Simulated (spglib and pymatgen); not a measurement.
```
CELL_PARAMETERS angstrom
      9.31517     0.00000     0.00000
     -4.65759     8.06717     0.00000
      0.00000     0.00000     3.67190
ATOMIC_POSITIONS crystal
  Ca 0.66667 0.33333 0.50000
  Ca 0.07770 0.43850 0.50000
  Ca 0.36080 0.92230 0.50000
  Ca 0.56150 0.63920 0.50000
  Ca 0.78140 0.05130 0.00000
  Ca 0.26990 0.21860 0.00000
  Ca 0.94870 0.73010 0.00000
  H  0.39140 0.17590 0.50000
  H  0.78450 0.60860 0.50000
  H  0.82410 0.21550 0.50000
  H  0.30210 0.39210 0.50000
  H  0.09000 0.69790 0.50000
  H  0.60790 0.91000 0.50000
  H  0.56500 0.11810 0.00000
  H  0.55310 0.43500 0.00000
  H  0.88190 0.44690 0.00000
  H  0.05750 0.28540 0.00000
  H  0.22790 0.94250 0.00000
  H  0.71460 0.77210 0.00000
  Cl 0.00000 0.00000 0.50000
  Cl 0.33333 0.66667 0.00000
```

Task: Give the reciprocal lattice vectors (with 2π) and the volume of the Brillouin zone.

Result: rows in 1/Å:
```
0.6745  0.3894  0.0000
0.0000  0.7789  0.0000
0.0000  0.0000  1.7112
```

Zone volume 0.8990 Å⁻³.

Task: How many irreducible k-points remain of a Γ-centred 6×6×12 mesh, with time reversal?

Result: 56 of 432.

Coordinates from mp-984055 of the Materials Project (computed, not measured). Worked out with spglib and pymatgen to 0.01 Å.
